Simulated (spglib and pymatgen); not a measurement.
A powder of ScCu2 is tetragonal.

Simulated powder pattern, Cu Kα1, λ = 1.54056 Å (kinematic, ideal powder, no thermal factors, no anomalous dispersion; the 18 strongest lines at most, above 1 %, up to 2θ = 90°):

```json
[
 {"2θ (°)": "21.33", "I/Imax (%)": "5.4"},
 {"2θ (°)": "29.27", "I/Imax (%)": "3.0"},
 {"2θ (°)": "38.85", "I/Imax (%)": "67"},
 {"2θ (°)": "42.66", "I/Imax (%)": "100"},
 {"2θ (°)": "44.74", "I/Imax (%)": "3.4"},
 {"2θ (°)": "56.10", "I/Imax (%)": "21"},
 {"2θ (°)": "60.71", "I/Imax (%)": "1.3"},
 {"2θ (°)": "62.52", "I/Imax (%)": "2.4"},
 {"2θ (°)": "67.44", "I/Imax (%)": "5.4"},
 {"2θ (°)": "72.96", "I/Imax (%)": "35"},
 {"2θ (°)": "80.64", "I/Imax (%)": "12"},
 {"2θ (°)": "83.38", "I/Imax (%)": "6.0"},
 {"2θ (°)": "88.90", "I/Imax (%)": "1.6"}
]
```

Problem. Assign Miller indices and find the cell.

Solution. Centring I, a = 3.276 Å, b = 3.276 Å, c = 8.326 Å, α = 90.00°, β = 90.00°, γ = 90.00°. Lines: 21.33° (002), 29.27° (101), 38.85° (110), 42.66° (103), 44.74° (112), 56.10° (200), 60.71° (202), 62.52° (105), 67.44° (006), 72.96° (213), 80.64° (116), 83.38° (220), 88.90° (215). The structure behind the pattern has space group I4/mmm (No. 139); the lines alone need not fix it.

Structure: Materials Project mp-1018149, relaxed with DFT. By spglib and pymatgen, symprec 0.01 Å.
